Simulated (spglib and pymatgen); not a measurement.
Simulated powder pattern, Cu Kα1, λ = 1.54056 Å (kinematic, ideal powder, no thermal factors, no anomalous dispersion; the 14 strongest lines at most, above 1 %, up to 2θ = 90°):

```json
[
 {"2θ (°)": "23.94", "I/Imax (%)": "47"},
 {"2θ (°)": "24.81", "I/Imax (%)": "54"},
 {"2θ (°)": "24.90", "I/Imax (%)": "45"},
 {"2θ (°)": "33.05", "I/Imax (%)": "100"},
 {"2θ (°)": "33.92", "I/Imax (%)": "95"},
 {"2θ (°)": "34.02", "I/Imax (%)": "89"},
 {"2θ (°)": "35.69", "I/Imax (%)": "96"},
 {"2θ (°)": "36.37", "I/Imax (%)": "86"},
 {"2θ (°)": "36.80", "I/Imax (%)": "84"},
 {"2θ (°)": "49.02", "I/Imax (%)": "42"},
 {"2θ (°)": "53.37", "I/Imax (%)": "41"},
 {"2θ (°)": "55.52", "I/Imax (%)": "39"},
 {"2θ (°)": "55.95", "I/Imax (%)": "36"},
 {"2θ (°)": "64.28", "I/Imax (%)": "37"}
]
```

Which structure gives this pattern?
A) NiH2O2, C2/m (No. 12), a = 5.4530 Å, b = 3.1734 Å, c = 4.6188 Å, α = γ = 90.00°, β = 93.79°
B) CoNiO3, P1 (No. 1), a = 4.8831 Å, b = 4.9397 Å, c = 5.2955 Å, α = 62.60°, β = 89.62°, γ = 61.62°
C) LaCoO3, P-1 (No. 2), a = 5.3785 Å, b = 5.3795 Å, c = 5.4257 Å, α = 91.50°, β = 119.33°, γ = 118.46°
D) NiH2O2, C2 (No. 5), a = 5.4602 Å, b = 3.1534 Å, c = 4.6630 Å, α = γ = 90.00°, β = 90.58°

B, CoNiO3, P1 (No. 1), a = 4.8831 Å, b = 4.9397 Å, c = 5.2955 Å, α = 62.60°, β = 89.62°, γ = 61.62°

Other candidates: LaCoO3, DFT-relaxed, Materials Project mp-561922; NiH2O2, DFT-relaxed, Materials Project mp-1275121; NiH2O2, DFT-relaxed, Materials Project mp-1180084.

Structure: Materials Project mp-1272234, relaxed with DFT. Analysis: spglib and pymatgen, 0.01 Å.
